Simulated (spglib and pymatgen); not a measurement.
The cell below is in an arbitrary setting: basis, origin, orientation and order of atoms are not standard.

```yaml
crystal:
  lattice:
    - [9.50738, 6.72154, -2.01044]
    - [3.67602, 5.56121, 1.25525]
    - [15.92138, 8.44681, -0.63205]
  atoms:
    - { symbol: Eu, position: [0.07269, 0.72072, 0.01336] }
    - { symbol: In, position: [0.33515, 0.22072, 0.51336] }
    - { symbol: In, position: [0.83515, 0.22072, 0.51336] }
    - { symbol: In, position: [0.67858, 0.72072, 0.01336] }
    - { symbol: Zn, position: [0.45938, 0.72072, 0.01336] }
```

What is the symmetry of this crystal? Give space group, standard cell and sites.

Tetragonal, point group 4mm, Pearson symbol tI10; the primitive cell holds 5 atoms. Sites, in one of the equivalent choices of origin:

Space group I4mm (No. 107); a = b = 4.714 Å, c = 11.816 Å, α = β = γ = 90.00°

| atom | site | symmetry | x | y | z |
|---|---|---|---|---|---|
| Eu | 2a | 4mm | 0.0000 | 0.0000 | 0.9965 |
| Zn | 2a | 4mm | 0.0000 | 0.0000 | 0.3832 |
| In | 4b | 2mm. | 0.0000 | 0.5000 | 0.2590 |
| In | 2a | 4mm | 0.0000 | 0.0000 | 0.6024 |

The structure is the DFT-relaxed one (GGA, GGA+U or r2SCAN) of Materials Project entry mp-1225768. Analysis: spglib and pymatgen, 0.01 Å.
